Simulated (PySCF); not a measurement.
Gas-phase reaction: 4 HF + 3 C₂H₂ (acetylene) ⇌ 2 CF₂ + C₄H₁₀ (n-butane)

Energies from PySCF, thermal terms from the rigid-rotor harmonic-oscillator model, ideal gas at 1 bar. The comparison is the NASA 1993 polynomial table, which mixes measured and estimated data. After a fit of one offset per element over all species, the range-separated, M06-2X, PBE0/def2-QZVP and CCSD(T)/def2-TZVPP enthalpies, where run, lie to one side of the table for CF₂ (-21 kJ/mol): a fault of the table's entry, another state or a shared error of the levels is possible; this was not checked at source. S°(298 K) at PBE0/def2-TZVP differs from the NASA 1993 table for C₄H₁₀ (n-butane) (-9 J/mol/K); whether the harmonic model or the table's entry is off was not settled. † marks an energy on the PBE0/def2-TZVP geometry and frequencies; other levels use their own. MP2 and CCSD(T) freeze the core. 6-31G* has spherical d functions here. All species are closed-shell singlets. B3LYP is the form with VWN-RPA correlation. MP2 isn't extrapolated to the basis-set limit; its ΔH°(298 K) is -184.8 kJ in def2-SVP and -77.9 kJ in def2-TZVPP. CCSD(T) isn't extrapolated to the basis-set limit. The harmonic model lacks anharmonicity and excited electronic states, which grow with temperature; levels with a mode under 35 cm⁻¹ are left out. Internal rotation in C₄H₁₀ (n-butane) is treated as a harmonic vibration of one conformer, which makes the entropy rough. The table's entry may be an old estimate for CF₂ (not checked at source).

```tsv
level	ΔH°(298 K), kJ	minus table	ΔG°(2000 K), kJ
table	-84.2	-	982.0
B3LYP/6-31G*	-429.1	-344.9	668.9
B3LYP/def2-TZVP†	-160.7	-76.5	919.5
CCSD(T)/def2-SVP†	-234.6	-150.4	845.6
MP2/def2-SVP†	-184.8	-100.6	895.4
PBE/def2-SVP	-380.5	-296.3	695.2
r2SCAN/def2-TZVP†	-235.8	-151.6	844.4
```
